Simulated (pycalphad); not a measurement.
Effect of Zr content in Al-Zr

CALPHAD calculation (pycalphad, COST 507 light-alloy database (1999)), 1 atm. The data set is of 1999 and partly superseded. Phase fractions are per mole of atoms.

### Question
One of these alloys has its liquidus at 1546 K, its solidus at 934 K, and holds FCC_A1 0.86, AL3ZR 0.14 at 700 K. Which?
A) Al-10.2Zr (at.%)
B) Al-0.85Zr (at.%)
C) Al-13.6Zr (at.%)
D) Al-6.8Zr (at.%)
E) Al-3.4Zr (at.%)
F) Al-2.55Zr (at.%)

### Answer
E, Al-3.4Zr (at.%). The others: Al-0.85Zr (at.%), liquidus 1309, solidus 934; Al-2.55Zr (at.%), liquidus 1492, solidus 934; Al-6.8Zr (at.%), liquidus 1681, solidus 934; Al-10.2Zr (at.%), liquidus 1762, solidus 934; Al-13.6Zr (at.%), liquidus 1817, solidus 934

Database names, with the compositions (at.%) that they take in these runs: AL3ZR: Al 75 Zr 25. FCC_A1 is fcc.
